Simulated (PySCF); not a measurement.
Gas-phase reaction: 2 WO3 + 3 H2O2 = 2 WO2(OH)2 + 2 HO2

Method: PySCF energies (xtb for GFN2) plus ideal-gas RRHO corrections (1 bar). S°(298 K) at PBE0/def2-TZVP differs from the NASA 1993 table for H2O2 (-8 J/mol/K); whether the harmonic model or the table's entry is off was not settled. † marks an energy on the PBE0/def2-TZVP geometry and frequencies; other levels use their own. MP2 freezes the core. Open shells (unrestricted): HO2 (multiplicity 2); the rest are closed-shell singlets. GFN2 has no spin-polarisation term. W: scalar-relativistic def2 core potential, no spin-orbit coupling. No R ln 2 is added for the mirror-image form of H2O2, WO2(OH)2. MP2 isn't extrapolated to the basis-set limit; its ΔH°(298 K) is -647.2 kJ in def2-SVP and -647.9 kJ in def2-TZVPP. The harmonic model lacks anharmonicity and excited electronic states, which grow with temperature; levels with a mode under 35 cm⁻¹ are left out. Internal rotation in H2O2 is treated as a harmonic vibration of one conformer, which makes the entropy rough. Warning, point group unlike the PBE0 one: H2O2, WO2(OH)2 (GFN2-xTB).

| level | ΔE electronic, kJ | ΔH°(298 K), kJ | ΔS°(298 K), J/K | ΔG°(800 K), kJ |
|---|---|---|---|---|
| GFN2-xTB | -417 | -430 | -129 | -336 |
| HF/def2-TZVP† | -1007 | -1018 | -125 | -926 |
| MP2/def2-SVP† | -637 | -647 | -125 | -556 |
| MP2/def2-TZVPP† | -637 | -648 | -125 | -557 |
| PBE0/def2-QZVP† | -770 | -781 | -125 | -690 |
| PBE0/def2-SVP† | -774 | -785 | -125 | -694 |
| r2SCAN/def2-TZVP† | -775 | -786 | -125 | -695 |
| LDA/def2-TZVP† | -739 | -749 | -125 | -658 |
| ωB97M-V/def2-TZVP† | -783 | -794 | -125 | -703 |
ΔH° is lowest at HF/def2-TZVP† and highest at GFN2-xTB. No reference value is set beside these.
